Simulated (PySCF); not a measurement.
Gas-phase reaction: 2 HOBr + O₂ ⇌ Br₂ + 2 HO₂

Method: PySCF energies plus ideal-gas RRHO corrections (1 bar). † marks an energy on the PBE0/def2-TZVP geometry and frequencies; other levels use their own. CCSD(T) freezes the core. 6-31G* has spherical d functions here. Open shells (unrestricted): O₂ (multiplicity 3), HO₂ (multiplicity 2); the rest are closed-shell singlets. B3LYP is the form with VWN-RPA correlation. Br: all electrons, no relativistic terms. CCSD(T) isn't extrapolated to the basis-set limit.

```json
[
 {"level": "B3LYP/6-31G*", "ΔH°(298 K), kJ": "139"},
 {"level": "BLYP/def2-TZVP†", "ΔH°(298 K), kJ": "(withheld)"},
 {"level": "CCSD(T)/def2-SVP†", "ΔH°(298 K), kJ": "(withheld)"},
 {"level": "HF/6-31G*", "ΔH°(298 K), kJ": "95"},
 {"level": "HF/def2-TZVP†", "ΔH°(298 K), kJ": "113"},
 {"level": "PBE/def2-SVP", "ΔH°(298 K), kJ": "150"},
 {"level": "PBE0/def2-QZVP†", "ΔH°(298 K), kJ": "(withheld)"},
 {"level": "PBE0/def2-TZVP", "ΔH°(298 K), kJ": "158"},
 {"level": "ωB97X-V/def2-TZVP†", "ΔH°(298 K), kJ": "(withheld)"}
]
```

Q: What belongs in the gaps?

A: 
- BLYP/def2-TZVP†, ΔH°(298 K), kJ: 163
- CCSD(T)/def2-SVP†, ΔH°(298 K), kJ: 162
- PBE0/def2-QZVP†, ΔH°(298 K), kJ: 159
- ωB97X-V/def2-TZVP†, ΔH°(298 K), kJ: 165
